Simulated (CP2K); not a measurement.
Converging the k-point mesh: KI (I4mm, 2 atoms in the cell)

```yaml
crystal:
  lattice:
    - [4.97425, 0.00000, 0.00000]
    - [2.48712, 4.30783, 0.00000]
    - [2.48712, 1.43594, 4.06146]
  atoms:
    - { symbol: K, position: [0.00711, 0.00711, 0.99289] }
    - { symbol: I, position: [0.50000, 0.50000, 0.50000] }
```

Method of the run: LDA (Pade form), GPW, DZVP-MOLOPT-SR-GTH basis, GTH-PADE potentials (GTH_POTENTIALS) (CP2K).

Base settings: CUTOFF = 500 Ry; REL_CUTOFF = 50 Ry; SMEAR/METHOD = FERMI_DIRAC; ELECTRONIC_TEMPERATURE = 580.23 K; KPOINTS/SCHEME = MONKHORST-PACK 3 3 3; XC_FUNCTIONAL = PADE; K/BASIS_SET = DZVP-MOLOPT-SR-GTH-q9; K/POTENTIAL = GTH-PADE-q9; I/BASIS_SET = DZVP-MOLOPT-SR-GTH-q7; I/POTENTIAL = GTH-PADE-q7.

The second cell is the first with its lattice scaled by 0.98.

Only quantities that move along the ladder and can be compared are tabulated.

The starting cell has typed, rounded lattice constants, without a prior relaxation at this level. Its lattice was rescaled by up to half a per cent. One atom was moved a little off its site on purpose. Spin-orbit coupling is off. Values carry the incompleteness of an atom-centred basis.

```tsv
KPOINTS/SCHEME	free energy less the last step's (meV/atom)	energy of the compressed cell less the first (meV/atom)	pressure (GPa)	largest difference of a force vector from the last step's (eV/Å)	gap on the mesh (eV)
MACDONALD 2 2 2 0.25 0.25 0.25	90.47	0.72	-0.36	0.009	3.597
MONKHORST-PACK 3 3 3	6.07	-10.85	-1.03	0.001	3.662
MACDONALD 4 4 4 0.125 0.125 0.125	0.65	-11.95	-1.09	0.000	3.668
MONKHORST-PACK 5 5 5	0.07	-12.08	-1.10	0.000	3.669
MACDONALD 6 6 6 0.08333333333 0.08333333333 0.08333333333	0.01	-12.10	-1.10	0.000	3.669
MONKHORST-PACK 7 7 7	0.00	-12.10	-1.10	0.000	3.669
MACDONALD 8 8 8 0.0625 0.0625 0.0625	0.00	-12.10	-1.10	0.000	3.669
MONKHORST-PACK 9 9 9	0.00	-12.10	-1.10	0.000	3.669
MACDONALD 10 10 10 0.05 0.05 0.05	0.00	-12.10	-1.10	0.000	3.669
MONKHORST-PACK 11 11 11	0.00	-12.10	-1.10	0.000	3.669
MACDONALD 12 12 12 0.04166666667 0.04166666667 0.04166666667	0.00	-12.10	-1.10	0.000	3.669
MONKHORST-PACK 13 13 13	0.00	-12.10	-1.10	0.000	3.669
MACDONALD 14 14 14 0.03571428571 0.03571428571 0.03571428571	0.00	-12.10	-1.10	0.000	3.669
```

Coarsest KPOINTS/SCHEME that holds the energy of the compressed cell less the first within 1 meV/atom of the last step, with all finer ones: MACDONALD 4 4 4 0.125 0.125 0.125; the step before is off by 1.3 meV/atom.

Coarsest KPOINTS/SCHEME that holds the free energy within 2 meV/atom of the last step, with all finer ones: MACDONALD 4 4 4 0.125 0.125 0.125; the step before is off by 6.1 meV/atom.
